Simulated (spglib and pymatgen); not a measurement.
```
CELL_PARAMETERS angstrom
      4.11794     0.00000     0.00000
     -2.05897     3.56624     0.00000
      0.00000     0.00000     5.24381
ATOMIC_POSITIONS crystal
  Ni 0.00000 0.00000 0.50000
  Ni 0.00000 0.00000 0.00000
  Bi 0.33333 0.66667 0.25000
  Bi 0.66667 0.33333 0.75000
```

**Question.** Give the reciprocal lattice vectors (with 2π) and the volume of the Brillouin zone.

**Answer.** rows in 1/Å:
```
1.5258  0.8809  0.0000
0.0000  1.7619  0.0000
0.0000  0.0000  1.1982
```

Zone volume 3.221 Å⁻³.

**Question.** Reduce the Γ-centred 12×12×8 Monkhorst–Pack mesh by symmetry and time reversal: how many points are left?

**Answer.** 95 of 1152.

**Question.** Give a standard band path and its points in this reciprocal basis.

**Answer.** Several could match; the one computed here: the path of Hinuma et al. (seekpath, lattice type hP2): Γ–M, M–K, K–Γ, Γ–A, A–L, L–H, H–A, L–M, H–K.

```
point      k1      k2      k3
-----  ------  ------  ------
Γ      0.0000  0.0000  0.0000
M      0.5000  0.0000  0.0000
K      0.3333  0.3333  0.0000
A      0.0000  0.0000  0.5000
L      0.5000  0.0000  0.5000
H      0.3333  0.3333  0.5000
```

Coordinates from mp-999318 of the Materials Project (computed, not measured). (spglib and pymatgen; tolerance 0.01 Å.)
